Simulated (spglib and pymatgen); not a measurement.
# KCNO in Ima2

Space group Ima2 (No. 46); a = 7.157 Å, b = 6.146 Å, c = 6.176 Å, α = β = γ = 90.00°

```
atom  site  symmetry       x       y       z
----  ----  --------  ------  ------  ------
K       4a       ..2  0.0000  0.0000  0.2526
C       4b       m..  0.2500  0.4971  0.2485
N       4b       m..  0.2500  0.3609  0.1099
O       4b       m..  0.2500  0.6395  0.3889
```

Q: Expand the sites to the full conventional cell.

A: 16 atoms, in fractional coordinates:

| atom | x | y | z |
|---|---|---|---|
| K | 0.0000 | 0.0000 | 0.2526 |
| K | 0.0000 | 0.5000 | 0.7526 |
| K | 0.5000 | 0.0000 | 0.2526 |
| K | 0.5000 | 0.5000 | 0.7526 |
| C | 0.2500 | 0.0029 | 0.7485 |
| C | 0.2500 | 0.4971 | 0.2485 |
| C | 0.7500 | 0.5029 | 0.2485 |
| C | 0.7500 | 0.9971 | 0.7485 |
| N | 0.2500 | 0.1391 | 0.6099 |
| N | 0.2500 | 0.3609 | 0.1099 |
| N | 0.7500 | 0.6391 | 0.1099 |
| N | 0.7500 | 0.8609 | 0.6099 |
| O | 0.2500 | 0.6395 | 0.3889 |
| O | 0.2500 | 0.8605 | 0.8889 |
| O | 0.7500 | 0.1395 | 0.8889 |
| O | 0.7500 | 0.3605 | 0.3889 |

The structure is the DFT-relaxed one (GGA, GGA+U or r2SCAN) of Materials Project entry mp-1223463. Worked out with spglib and pymatgen to 0.01 Å.
